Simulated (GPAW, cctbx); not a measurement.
## What do these deviations say about the bonding?

(ScN)1(ZrN)1, P4/mmm (no. 123), a = 3.2134 Å, b = 3.2134 Å, c = 4.5367 Å, α = 90.00°, β = 90.00°, γ = 90.00°.

```
atom  mult.    x    y    z
 Zr1      1  1/2  1/2  1/2
 Sc1      1    0    0    0
  N1      1  1/2  1/2    0
  N2      1    0    0  1/2
```

The cell is a (ScN)1(ZrN)1 superlattice along [001] of the rock-salt type, started at the mean lattice constant and relaxed freely, with no substrate.

Absolute values of the static structure factors of the conventional cell from DFT (PBE, GPAW) against free spherical atoms, in electrons:

| hkl | d (Å) | free atoms | crystal |
| --- | --- | --- | --- |
| 001 | 4.537 | 17.83 | 17.78 |
| 100 | 3.213 | 17.02 | 16.99 |
| 101 | 2.622 | 37.78 | 37.06 |
| 110 | 2.272 | 53.44 | 53.89 |
| 002 | 2.268 | 53.40 | 53.84 |
| 111 | 2.032 | 15.49 | 15.47 |
| 102 | 1.853 | 15.12 | 15.12 |
| 200 | 1.607 | 45.04 | 45.05 |
| 112 | 1.605 | 45.02 | 45.02 |
| 201 | 1.514 | 14.27 | 14.30 |

**Question.** Which way does charge move, and which reflections show it best?

Project each element's phase sum on the total phase. |F| rises if density moves to atoms that scatter in phase and falls if it moves to atoms that scatter against it; the rule is for low angles, since changes of shape take over beyond. Where all elements are in phase the terms compete, and the compactness of the donor's and the acceptor's density matters too.

| hkl | Zr in phase | Sc in phase | N in phase | change (e) | (%) |
| --- | --- | --- | --- | --- | --- |
| 001 | +1.0 | -1.0 | 0.0 | -0.05 | -0.3 |
| 100 | +1.0 | -1.0 | 0.0 | -0.03 | -0.2 |
| 101 | +1.0 | +1.0 | -2.0 | -0.71 | -1.9 |
| 110 | +1.0 | +1.0 | +2.0 | +0.45 | +0.8 |
| 002 | +1.0 | +1.0 | +2.0 | +0.43 | +0.8 |
| 111 | +1.0 | -1.0 | 0.0 | -0.01 | -0.1 |
| 102 | +1.0 | -1.0 | 0.0 | 0.00 | 0.0 |
| 200 | +1.0 | +1.0 | +2.0 | +0.01 | 0.0 |

Low-angle reflections that set elements apart and change by more than 0.05 e: 101 (001, 100, 111 and 102 hardly move and tell little). The sign fits a gain of density on N and a loss on Zr and Sc. The best witness is 101, -1.9 %, where N enters with -2.0. The real-space density agrees: Voronoi charges Zr +0.48, Sc +0.38, N -0.43 e. The shortest bond, Zr–N, has Δρ = +0.03 e/Å³ at its midpoint, low for a shared bond; with the charge transfer this is a polar contact.

Run times and hardware (ZrScN2), on shared hosts:

| program | run | level | atoms | k-mesh | cutoff | hardware | wall time |
| --- | --- | --- | --- | --- | --- | --- | --- |
| GPAW | relaxation | PBE | 4 | 7×7×5 | 900 eV | 4 MPI ranks of Arm Neoverse N1 | 56 s |
| GPAW | SCF and density | PBE | 4 | 8×8×6 | 550 eV | 4 MPI ranks of Arm Neoverse N1 | 26 s |
| cctbx | structure factors | – | – | – | – | 1 thread of Arm Neoverse N1 | 0.47 s |

Each time is that of one step. Some steps read the files of earlier runs, which need not all be listed here.

[Outputs are excerpts: Python notices, other lines and further rows are left out; steps that failed or that the build refused (PBEsol, TPSS) are not shown.]

[Logs are printed without paths, hosts, clocks, repeated set-up lines and the standing remarks that a program may print on its own settings, such as how far it seeks lower states.]
